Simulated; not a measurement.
Conformers of C4H11N (SMILES CCCCN), B3LYP-D3(BJ)/def2-TZVP minima from an xTB search, which can miss the lowest.
Conformer 1 (charge 0, multiplicity 1):
```xyz
16

C      2.343     0.144    -0.034
C      1.009    -0.594    -0.093
C     -0.188     0.303     0.215
C     -1.528    -0.433     0.158
N     -2.715     0.371     0.443
H      2.513     0.569     0.959
H      3.179    -0.521    -0.259
H      2.369     0.967    -0.752
H      0.880    -1.037    -1.086
H      1.022    -1.431     0.612
H     -0.066     0.747     1.210
H     -0.210     1.140    -0.493
H     -1.655    -0.878    -0.833
H     -1.512    -1.268     0.865
H     -2.786     1.142    -0.211
H     -2.653     0.779     1.369
```
Conformer 2 (charge 0, multiplicity 1):
```xyz
16

C     -2.2416    -0.5308     0.0142
C     -0.8625    -0.1558    -0.5197
C      0.0608     0.3994     0.5621
C      1.4647     0.7339     0.0679
N      2.1681    -0.4727    -0.3763
H     -2.1678    -1.3036     0.7836
H     -2.8863    -0.9142    -0.7790
H     -2.7426     0.3315     0.4620
H     -0.3876    -1.0242    -0.9795
H     -0.9668     0.5919    -1.3132
H     -0.3815     1.3025     0.9955
H      0.1366    -0.3238     1.3839
H      1.3924     1.4091    -0.7898
H      1.9998     1.2817     0.8573
H      2.3475    -1.0851     0.4120
H      3.0668    -0.2398    -0.7809
```

Correlated levels freeze the cores. MP2 and its Hartree–Fock in cc-pVTZ are density fitted.

Programs: an electronic-structure code (Gaussian basis) for Hartree–Fock, density functionals and correlated methods.

The energy of conformer 2 above conformer 1 is E(conformer 2) − E(conformer 1). Total energies (hartree):

```tsv
level	conformer 2	conformer 1
HF/cc-pVDZ	-212.3369206	-212.3372245
MP2/cc-pVDZ	-213.0919140	-213.0919628
HF/cc-pVTZ	-212.3988500	-212.3993688
MP2/cc-pVTZ	-213.3261652	-213.3261759
CCSD(T)/cc-pVDZ	-213.1838956	-213.1840658
```

**Question.** Work out the energy of conformer 2 above conformer 1 at the basis-set limit: extrapolate the MP2 correlation part as X⁻³, take Hartree–Fock from the larger set, and add the CCSD(T) − MP2 difference of cc-pVDZ.

**Answer.** 
1. Differences (1 hartree = 627.509 kcal/mol): HF/cc-pVDZ 0.191; MP2/cc-pVDZ 0.031; HF/cc-pVTZ 0.326; MP2/cc-pVTZ 0.007; CCSD(T)/cc-pVDZ 0.107.
2. Correlation parts, MP2 less HF: -0.160 in cc-pVDZ (X = 2), -0.319 in cc-pVTZ (X = 3).
3. Limit (3³·(-0.319) − 2³·(-0.160))/(3³ − 2³) = -0.386; with HF/cc-pVTZ it gives -0.060.
4. CCSD(T) less MP2 in cc-pVDZ: 0.076.
Result: 0.02 kcal/mol, against 0.03 at MP2/cc-pVDZ. It is an estimate of this method's limit, not of the exact value.

The program is a first-principles code.
